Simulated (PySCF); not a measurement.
Gas-phase reaction: CH2OH + 3 C2H2 (acetylene) → HCO + 2 C3H4 (allene)

Computed with PySCF (xtb for GFN2) and rigid-rotor harmonic-oscillator thermochemistry at 1 bar. Table values come from the NASA 1993 polynomials. † marks an energy on the PBE0/def2-TZVP geometry and frequencies; other levels use their own. MP2 freezes the core. Open shells (unrestricted): CH2OH (multiplicity 2), HCO (multiplicity 2); the rest are closed-shell singlets. GFN2 has no spin-polarisation term. MP2 isn't extrapolated to the basis-set limit. The table's entry may be an old estimate for CH2OH, HCO (not checked at source).

```
level              ΔH°(298 K), kJ
-----------------  --------------
table                      -251.9
GFN2-xTB                      ___
HF/def2-TZVP†              -238.8
MP2/def2-SVP†                 ___
PBE/def2-SVP                  ___
PBE0/def2-QZVP†            -308.6
PBE0/def2-SVP†             -345.3
r2SCAN/def2-TZVP†             ___
LDA/def2-TZVP†             -364.7
```

Problem. What belongs in the gaps?

Solution. 
- GFN2-xTB, ΔH°(298 K), kJ: -223.1
- MP2/def2-SVP†, ΔH°(298 K), kJ: -262.1
- PBE/def2-SVP, ΔH°(298 K), kJ: -358.1
- r2SCAN/def2-TZVP†, ΔH°(298 K), kJ: -314.3
